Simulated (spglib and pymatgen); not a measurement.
Given:

```
Tl3V(SeS)2
1.0
    0.00000     5.53830     3.90399
    5.49644     0.00000     3.90399
    5.49644     5.53830     0.00000
V Tl Se S
1 3 2 2
Direct
  0.99415   0.99415   0.00585
  0.49459   0.49459   0.00541
  0.99459   0.99459   0.50541
  0.50470   0.50470   0.49530
  0.33819   0.99903   0.00097
  0.99903   0.33819   0.66181
  0.67659   0.99815   0.32341
  0.99815   0.67659   0.00185
```

Task: Reduce this cell to its standard setting and name the space group.

Result: Orthorhombic, point group mm2, Pearson symbol oF32; the primitive cell holds 8 atoms. Sites, in one of the equivalent choices of origin:

Space group Fmm2 (No. 42); a = 10.9929 Å, b = 11.0766 Å, c = 7.8080 Å, α = 90.00°, β = 90.00°, γ = 90.00°

```
atom  site  symmetry       x       y       z
----  ----  --------  ------  ------  ------
V       4a       mm2  0.0000  0.0000  0.0059
Tl      8b       ..2  0.2500  0.2500  0.0054
Tl      4a       mm2  0.0000  0.0000  0.4953
Se      8c       m..  0.0000  0.3304  0.3314
S       8d       .m.  0.1608  0.0000  0.1626
```

Structure: Materials Project mp-1216543, relaxed with DFT. Worked out with spglib and pymatgen to 0.01 Å.
